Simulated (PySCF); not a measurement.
Gas-phase reaction: GaH(CH3)2 → GaH + 2 H + C2H4

Energies from PySCF, thermal terms from the rigid-rotor harmonic-oscillator model, ideal gas at 1 bar. † marks an energy on the PBE0/def2-TZVP geometry and frequencies; other levels use their own. MP2 freezes the core. 6-31G* has spherical d functions here. Open shells (unrestricted): H (multiplicity 2); the rest are closed-shell singlets. B3LYP is the form with VWN-RPA correlation. Ga: all electrons, no relativistic terms. Methyl groups turn as free rotors in GaH(CH3)2. GaH(CH3)2, GaH: computed as isolated molecules; such fragments, hydroxides, amides, oligomers or adducts are transient or little studied in the gas. MP2 isn't extrapolated to the basis-set limit; its ΔH°(298 K) is 647.5 kJ in def2-SVP and 682.0 kJ in def2-TZVPP. The harmonic model lacks anharmonicity and excited electronic states, which grow with temperature; levels with a mode under 35 cm⁻¹ are left out.

```csv
level,"ΔE electronic, kJ","ΔH°(298 K), kJ","ΔS°(298 K), J/K","ΔG°(1200 K), kJ"
B3LYP/6-31G*,685,638,329,231
B3LYP/def2-TZVP†,682,637,328,231
HF/6-31G*,575,527,330,117
M06-2X/def2-TZVP†,712,667,328,260
MP2/def2-TZVPP†,727,682,328,276
r2SCAN/def2-TZVP†,729,684,328,278
```
ΔH° is lowest at HF/6-31G* and highest at r2SCAN/def2-TZVP†. No reference value is set beside these.
